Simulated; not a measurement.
Species: C$_{5}$H$_{11}$O (charge 0, doublet). It need not be the lowest isomer of its formula. 
Coordinates optimised at B3LYP-D3(BJ)/def2-TZVP:
```xyz
17

C      2.5758     0.0860    -0.2629
C      1.2545     0.7480    -0.3853
C      0.0674    -0.1866    -0.1307
C     -1.2721     0.5224    -0.3158
C     -2.4731    -0.4056    -0.1687
O      0.1631    -0.7988     1.1575
H      2.6968    -0.7660     0.3905
H      3.4528     0.5094    -0.7319
H      1.1458     1.2074    -1.3738
H      1.1742     1.5890     0.3280
H      0.1265    -1.0271    -0.8279
H     -1.3361     1.3392     0.4137
H     -1.2827     0.9942    -1.3030
H     -2.4703    -0.8934     0.8061
H     -3.4104     0.1428    -0.2753
H     -2.4554    -1.1886    -0.9304
H      0.1381    -0.1017     1.8244
```
Charge 0, spin multiplicity 2.

Parts of the frozen-core correlation energy in cc-pwCVTZ (hartree). Frozen orbitals: 6; correlated occupied orbitals by spin: 19 and 18; virtual: 387 and 388. UHF or UKS for open shells. No spin-orbit coupling. Non-relativistic.

```csv
term,value
reference (HF),-270.65856
MP2 opposite-spin,(withheld)
MP2 same-spin,(withheld)
CCSD correlation,-1.15979
(T),(withheld)
T1 diagnostic,0.010
largest doubles amplitude,0.016
<S^2> of the reference,0.763
```

Some entries are withheld; supply them.


- MP2 opposite-spin, value: -0.84872
- MP2 same-spin, value: -0.25441
- (T), value: -0.04550
